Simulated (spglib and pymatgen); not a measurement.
Given:

```xyz
18
Lattice="6.6531 0.0000 0.0000 0.0000 12.7485 0.0000 -5.0166 0.0000 6.4521" Properties=species:S:1:pos:R:3 pbc="T T T"
Ba    -2.9573     9.8546     5.2933
Ba    -0.4490     2.8939     2.0672
Ba     0.6948    11.6725     2.9150
Ba    -1.8135     1.0760     6.1411
Ba     4.6851     7.3584     1.6130
Ba     2.1768     5.3900     4.8390
As     1.3731     7.3622     1.0252
As    -1.1352     5.3862     4.2513
As     2.0334     5.0089     1.3620
As    -0.4749     7.7396     4.5881
As     1.5405     8.3362     3.2512
As     4.0488     4.4122     0.0252
As     1.6782     0.1657     6.3856
As     4.1865    12.5827     3.1596
As     2.9545     1.9212     2.9976
As     0.4462    10.8273     6.2237
As     1.2033     1.9722     4.8410
As     3.7116    10.7763     1.6149
```

Question: Reduce this cell to its standard setting and name the space group.

Answer: Monoclinic, point group m, Pearson symbol mP18; the primitive cell holds 18 atoms. Sites, in one of the equivalent choices of origin:

Space group Pc (No. 7); a = 6.653 Å, b = 12.748 Å, c = 8.173 Å, α = γ = 90.00°, β = 127.87°

```tsv
atom	site	symmetry	x	y	z
Ba	2a	1	0.1741	0.2270	0.3204
Ba	2a	1	0.4451	0.0844	0.9518
Ba	2a	1	0.8927	0.5772	0.2500
As	2a	1	0.3262	0.5775	0.1589
As	2a	1	0.4648	0.3929	0.2111
As	2a	1	0.6115	0.3461	0.0039
As	2a	1	0.9985	0.0130	0.9897
As	2a	1	0.7944	0.1507	0.4646
As	2a	1	0.7466	0.1547	0.7503
```

The structure is the DFT-relaxed one (GGA, GGA+U or r2SCAN) of Materials Project entry mp-31243. Analysis: spglib and pymatgen, 0.01 Å.
